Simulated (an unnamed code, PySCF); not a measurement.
Species: 3-fluoro-2,5-dihydrofuran, C₄H₅FO, charge 0, multiplicity 1. 
Geometry from a B3LYP-D3(BJ)/def2-TZVP (unnamed code) optimisation:
SMILES: FC1=CCOC1
```xyz
11

F      2.0023     0.5630     0.2072
C      0.7014     0.2776     0.0866
C     -0.3197     1.1085     0.1760
C     -1.5736     0.3149    -0.0307
O     -1.1413    -1.0417    -0.2438
C      0.2770    -1.1300    -0.1820
H     -0.2821     2.1699     0.3631
H     -2.1457     0.6494    -0.9038
H     -2.2405     0.3454     0.8386
H      0.6814    -1.5096    -1.1285
H      0.5864    -1.8142     0.6177
```
Charge 0, spin multiplicity 1.

Wanted: vertical ionisation energy (to the doublet state of charge +1; each state is the SCF solution reached for its spin; for the doublet T1 is 0.060), in eV. Cores are frozen in the correlated levels unless marked. UHF or UKS for open shells. No spin-orbit coupling. No relativistic terms. 

```csv
level,program,vertical ionisation energy (eV)
HF/aug-cc-pVDZ,unnamed code,8.60
HF/aug-cc-pVTZ,unnamed code,8.58
SVWN5/def2-TZVPD,unnamed code,8.94
PBE/def2-TZVPD,unnamed code,8.81
r2SCAN/def2-TZVPD,unnamed code,8.92
B3LYP/def2-TZVPD,unnamed code,9.19
PBE0/def2-TZVPD,unnamed code,9.18
BHLYP/def2-TZVPD,unnamed code,9.40
CAM-B3LYP/def2-TZVPD,unnamed code,9.38
wB97M-V/def2-TZVPD,unnamed code,9.36
wB97X-V/def2-TZVPD,unnamed code,9.39
B2PLYP/def2-TZVPD,unnamed code,9.39
MP2/aug-cc-pVDZ,unnamed code,9.86
RI-MP2/aug-cc-pVTZ,unnamed code,10.00
SCS-MP2/aug-cc-pVDZ,unnamed code,9.85
CCSD/aug-cc-pVDZ,unnamed code,9.53
CCSD(T)/aug-cc-pVDZ,unnamed code,9.50
```

For comparison, minus the highest occupied orbital energy (PySCF): 8.35 eV at M06-2X/def2-TZVPD, 9.89 eV at HF/def2-TZVPD, 6.32 eV at TPSSh/def2-TZVPD.
